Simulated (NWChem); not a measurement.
Molecule: CH6FNOSi; SMILES CO[SiH](N)F

```xyz
11

Si    -0.0451     0.4865    -0.3477
N      0.8824     1.7769     0.2651
F     -1.5538     0.3825     0.2357
O      0.7296    -0.8917     0.1092
C      0.1333    -2.1825     0.0803
H     -0.1982     0.6592    -1.8094
H      0.7735     2.7197    -0.0840
H      1.2644     1.7531     1.2017
H      0.8290    -2.8844     0.5490
H     -0.0502    -2.5118    -0.9514
H     -0.8150    -2.2008     0.6305
```
Atoms are numbered in this order, from 1.

Program: NWChem. Medium grid unless said otherwise, to which SCAN and Minnesota functionals are sensitive. Structure relaxed at the B3LYP/6-31G* (spherical d) level.

Problem. Order these by “highest occupied level (eV)”, lowest first: M06-2X/def2-TZVP; TPSSh/def2-TZVP; Hartree-Fock/def2-TZVP; PBE/def2-TZVP; B3LYP/def2-TZVP.

Solution. Hartree-Fock/def2-TZVP (-11.62), M06-2X/def2-TZVP (-9.43), B3LYP/def2-TZVP (-7.64), TPSSh/def2-TZVP (-7.06), PBE/def2-TZVP (-6.40)
